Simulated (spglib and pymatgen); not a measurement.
Simulated powder pattern, Cu Kα1, λ = 1.54056 Å (kinematic, ideal powder, no thermal factors, no anomalous dispersion; the 14 strongest lines at most, above 1 %, up to 2θ = 90°):

```json
[
 {"2θ (°)": "21.71", "I/Imax (%)": "9.7"},
 {"2θ (°)": "28.15", "I/Imax (%)": "33"},
 {"2θ (°)": "33.44", "I/Imax (%)": "100"},
 {"2θ (°)": "40.23", "I/Imax (%)": "21"},
 {"2θ (°)": "44.26", "I/Imax (%)": "21"},
 {"2θ (°)": "46.17", "I/Imax (%)": "19"},
 {"2θ (°)": "56.59", "I/Imax (%)": "10"},
 {"2θ (°)": "58.20", "I/Imax (%)": "12"},
 {"2θ (°)": "59.78", "I/Imax (%)": "7.9"},
 {"2θ (°)": "62.87", "I/Imax (%)": "9.6"},
 {"2θ (°)": "65.88", "I/Imax (%)": "8.9"},
 {"2θ (°)": "68.82", "I/Imax (%)": "8.2"},
 {"2θ (°)": "81.46", "I/Imax (%)": "7.4"},
 {"2θ (°)": "85.56", "I/Imax (%)": "7.3"}
]
```

Question: Pick the candidate that matches the pattern.
A) Ce6Cd4Pd13, Im-3m (No. 229), a = b = c = 9.8607 Å, α = β = γ = 90.00°
B) Ce2(SbPd3)3, Cmcm (No. 63), a = 13.9439 Å, b = 8.0976 Å, c = 9.4129 Å, α = β = γ = 90.00°
C) Ce3Bi4Pd3, I-43d (No. 220), a = b = c = 10.0167 Å, α = β = γ = 90.00°
D) CeSiPd, P2₁/c (No. 14), a = 10.8155 Å, b = 5.8500 Å, c = 7.9107 Å, α = γ = 90.00°, β = 92.45°

Answer: C, Ce3Bi4Pd3, I-43d (No. 220), a = b = c = 10.0167 Å, α = β = γ = 90.00°

Other candidates: Ce6Cd4Pd13, DFT-relaxed, Materials Project mp-1190285; CeSiPd, DFT-relaxed, Materials Project mp-1213807; Ce2(SbPd3)3, DFT-relaxed, Materials Project mp-18287.

Structure: Materials Project mp-582142, relaxed with DFT. Analysis: spglib and pymatgen, 0.01 Å.
